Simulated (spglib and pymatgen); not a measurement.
Simulated powder pattern, Fe Kα, λ = 1.93735 Å (kinematic, ideal powder, no thermal factors, no anomalous dispersion; the 14 strongest lines at most, above 1 %, up to 2θ = 90°):

| 2θ (°) | I/Imax (%) |
|---|---|
| 33.44 | 23 |
| 36.29 | 21 |
| 37.14 | 25 |
| 38.67 | 31 |
| 41.16 | 100 |
| 44.14 | 50 |
| 44.17 | 62 |
| 44.86 | 46 |
| 45.55 | 25 |
| 49.73 | 23 |
| 51.13 | 18 |
| 52.43 | 21 |
| 76.81 | 17 |
| 79.23 | 32 |

Task: To which candidate does the pattern belong?
A) DyGa2Ni3, P-62m (No. 189), a = b = 8.6993 Å, c = 4.0336 Å, α = β = 90.00°, γ = 120.00°
B) TmGa2Ni3, P6/mmm (No. 191), a = b = 8.8833 Å, c = 3.8858 Å, α = β = 90.00°, γ = 120.00°
C) Lu6GaNi2, Immm (No. 71), a = 9.0478 Å, b = 9.2654 Å, c = 9.5970 Å, α = β = γ = 90.00°
D) Dy6GaNi2, Immm (No. 71), a = 9.2157 Å, b = 9.5935 Å, c = 9.8632 Å, α = β = γ = 90.00°

Result: D, Dy6GaNi2, Immm (No. 71), a = 9.2157 Å, b = 9.5935 Å, c = 9.8632 Å, α = β = γ = 90.00°

Other candidates: Lu6GaNi2, DFT-relaxed, Materials Project mp-1105906; TmGa2Ni3, DFT-relaxed, Materials Project mp-1106118; DyGa2Ni3, DFT-relaxed, Materials Project mp-1225918.

The structure is the DFT-relaxed one (GGA, GGA+U or r2SCAN) of Materials Project entry mp-1189487. By spglib and pymatgen, symprec 0.01 Å.
